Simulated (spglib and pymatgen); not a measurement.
Space group I4/mmm (No. 139); a = b = 3.763 Å, c = 12.565 Å, α = β = γ = 90.00°

| atom | site | symmetry | x | y | z |
|---|---|---|---|---|---|
| K | 2a | 4/mmm | 0.0000 | 0.0000 | 0.0000 |
| Fe | 4d | -4m2 | 0.0000 | 0.5000 | 0.2500 |
| P | 4e | 4mm | 0.0000 | 0.0000 | 0.3351 |

Generate every atomic position in the conventional cell.

10 atoms, in fractional coordinates:

| atom | x | y | z |
|---|---|---|---|
| K | 0.0000 | 0.0000 | 0.0000 |
| K | 0.5000 | 0.5000 | 0.5000 |
| Fe | 0.0000 | 0.5000 | 0.2500 |
| Fe | 0.0000 | 0.5000 | 0.7500 |
| Fe | 0.5000 | 0.0000 | 0.2500 |
| Fe | 0.5000 | 0.0000 | 0.7500 |
| P | 0.0000 | 0.0000 | 0.3351 |
| P | 0.0000 | 0.0000 | 0.6649 |
| P | 0.5000 | 0.5000 | 0.1649 |
| P | 0.5000 | 0.5000 | 0.8351 |

Structure: Materials Project mp-1206409, relaxed with DFT. (spglib and pymatgen; tolerance 0.01 Å.)
